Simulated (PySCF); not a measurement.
C₃H₂F₃, SMILES [CH]=CC(F)(F)F (connectivity only; charge and spin as stated), charge +1, multiplicity 1.

Coordinates come from a B3LYP-D3(BJ)/def2-SVP optimisation. The spin state was assumed, not searched. The isomer is the one that the SMILES or the coordinates give; other isomers of the formula were not compared.

The numbers are results of TDDFT-LC-ωPBE/def2-SVPD run with PySCF, not measurements.

Vertical excitations.  State labels are in the subgroup Cs.

```json
[
 {"state": "S1", "symmetry": "A\"", "energy (eV)": "2.95", "λ (nm)": "420", "f": "0.000", "main pairs": "HOMO→LUMO 95 %"},
 {"state": "S2", "symmetry": "A'", "energy (eV)": "5.78", "λ (nm)": "214", "f": "0.076", "main pairs": "HOMO−1→LUMO 86 %"},
 {"state": "S3", "symmetry": "A\"", "energy (eV)": "6.61", "λ (nm)": "188", "f": "0.000", "main pairs": "HOMO−2→LUMO 95 %"},
 {"state": "S4", "symmetry": "A'", "energy (eV)": "7.13", "λ (nm)": "174", "f": "0.019", "main pairs": "HOMO−3→LUMO 91 %"},
 {"state": "S5", "symmetry": "A\"", "energy (eV)": "7.60", "λ (nm)": "163", "f": "0.003", "main pairs": "HOMO−4→LUMO 90 %"},
 {"state": "S6", "symmetry": "A'", "energy (eV)": "8.14", "λ (nm)": "152", "f": "0.027", "main pairs": "HOMO−7→LUMO 55 %, HOMO→LUMO+1 18 %, HOMO−5→LUMO 14 %"},
 {"state": "S7", "symmetry": "A'", "energy (eV)": "8.39", "λ (nm)": "148", "f": "0.003", "main pairs": "HOMO−5→LUMO 82 %"},
 {"state": "S8", "symmetry": "A\"", "energy (eV)": "8.44", "λ (nm)": "147", "f": "0.005", "main pairs": "HOMO−6→LUMO 91 %"},
 {"state": "S9", "symmetry": "A\"", "energy (eV)": "8.70", "λ (nm)": "142", "f": "0.008", "main pairs": "HOMO−1→LUMO+1 90 %"},
 {"state": "S10", "symmetry": "A'", "energy (eV)": "9.56", "λ (nm)": "130", "f": "0.398", "main pairs": "HOMO→LUMO+1 42 %, HOMO−8→LUMO 28 %, HOMO−7→LUMO 9 %, HOMO−1→LUMO 8 %"},
 {"state": "T1", "symmetry": "A\"", "energy (eV)": "2.18", "λ (nm)": "569", "f": "0", "main pairs": "HOMO→LUMO 94 %"},
 {"state": "T2", "symmetry": "A'", "energy (eV)": "4.49", "λ (nm)": "276", "f": "0", "main pairs": "HOMO−1→LUMO 90 %"},
 {"state": "T3", "symmetry": "A'", "energy (eV)": "5.20", "λ (nm)": "238", "f": "0", "main pairs": "HOMO→LUMO+1 90 %"},
 {"state": "T4", "symmetry": "A\"", "energy (eV)": "6.57", "λ (nm)": "189", "f": "0", "main pairs": "HOMO−2→LUMO 95 %"}
]
```
Triplets are in the Tamm–Dancoff approximation, which puts them higher than full response would, so one can lie above its singlet here.
